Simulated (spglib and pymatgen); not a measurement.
A powder of CsReO4 is tetragonal.

Simulated powder pattern, Cu Kα, λ = 1.54184 Å (kinematic, ideal powder, no thermal factors, no anomalous dispersion; the 18 strongest lines at most, above 1 %, up to 2θ = 90°):

```
2θ (°)  I/Imax (%)
------  ----------
16.17          7.1
24.14           24
24.50          100
30.28           29
39.09           29
42.68           23
43.35          7.1
50.22           15
50.42           28
59.08          8.9
62.46           15
67.33          6.0
67.82          7.8
68.47          5.5
68.63          5.5
76.67          8.4
83.53          6.9
84.75          6.9
```

**Question.** Index the lines and give the lattice centring and cell parameters.

**Answer.** Centring I, a = b = 5.904 Å, c = 14.749 Å, α = β = γ = 90.00°. Lines: 16.17° (101), 24.14° (004), 24.50° (112), 30.28° (200), 39.09° (204), 42.68° (116), 43.35° (220), 50.22° (224), 50.42° (312), 59.08° (208), 62.46° (316), 67.33° (1 1 10), 67.82° (228), 68.47° (404), 68.63° (332), 76.67° (424), 83.53° (3 1 10), 84.75° (512). The structure behind the pattern has space group I4₁/amd, origin choice 1 (No. 141); the lines alone need not fix it.

The structure is the DFT-relaxed one (GGA, GGA+U or r2SCAN) of Materials Project entry mp-505130. By spglib and pymatgen, symprec 0.01 Å.
